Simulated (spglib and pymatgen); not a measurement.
Space group Cm (No. 8); a = 13.9154 Å, b = 3.4489 Å, c = 5.9531 Å, α = 90.00°, β = 97.82°, γ = 90.00°

```
atom  site  symmetry       x       y       z
----  ----  --------  ------  ------  ------
Na      2a         m  0.2439  0.0000  0.0963
Ti      2a         m  0.4934  0.0000  0.5103
V       2a         m  0.4925  0.5000  0.9862
S       2a         m  0.3939  0.5000  0.2981
S       2a         m  0.3887  0.0000  0.7951
S       2a         m  0.0916  0.5000  0.1905
S       2a         m  0.0970  0.0000  0.6906
```

### Question
Expand the sites to the full conventional cell.

### Answer
14 atoms, in fractional coordinates:

```
atom       x       y       z
----  ------  ------  ------
Na    0.2439  0.0000  0.0963
Na    0.7439  0.5000  0.0963
Ti    0.4934  0.0000  0.5103
Ti    0.9934  0.5000  0.5103
V     0.4925  0.5000  0.9862
V     0.9925  0.0000  0.9862
S     0.3939  0.5000  0.2981
S     0.8939  0.0000  0.2981
S     0.3887  0.0000  0.7951
S     0.8887  0.5000  0.7951
S     0.0916  0.5000  0.1905
S     0.5916  0.0000  0.1905
S     0.0970  0.0000  0.6906
S     0.5970  0.5000  0.6906
```

Coordinates from mp-1220884 of the Materials Project (computed, not measured). Analysis: spglib and pymatgen, 0.01 Å.
